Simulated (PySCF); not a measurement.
Gas-phase reaction: C₂H₂ (acetylene) + 2 Si₂H₆ = (CH₃)₂SiH₂ + c-Si₃H₆

Energies from PySCF, thermal terms from the rigid-rotor harmonic-oscillator model, ideal gas at 1 bar. † marks an energy on the PBE0/def2-TZVP geometry and frequencies; other levels use their own. MP2 freezes the core. 6-31G* has spherical d functions here. All species are closed-shell singlets. c-Si₃H₆: computed as isolated molecules; such fragments, hydroxides, amides, oligomers or adducts are transient or little studied in the gas. MP2 isn't extrapolated to the basis-set limit; its ΔH°(298 K) is -197.4 kJ in def2-SVP and -208.1 kJ in def2-TZVPP. The harmonic model lacks anharmonicity and excited electronic states, which grow with temperature; levels with a mode under 35 cm⁻¹ are left out. Internal rotation in Si₂H₆, (CH₃)₂SiH₂ is treated as a harmonic vibration of one conformer, which makes the entropy rough.

| level | ΔE electronic, kJ | ΔH°(298 K), kJ | ΔS°(298 K), J/K | ΔG°(1800 K), kJ |
|---|---|---|---|---|
| BLYP/def2-TZVP† | -196 | -162 | -143 | 101 |
| HF/6-31G* | -194 | -159 | -148 | 110 |
| HF/def2-TZVP† | -172 | -138 | -143 | 125 |
| MP2/def2-TZVPP† | -242 | -208 | -143 | 55 |
| LDA/def2-TZVP† | -328 | -294 | -143 | -31 |
| ωB97X-V/def2-TZVP† | -254 | -220 | -143 | 43 |
ΔH° is lowest at LDA/def2-TZVP† and highest at HF/def2-TZVP†. No reference value is set beside these.
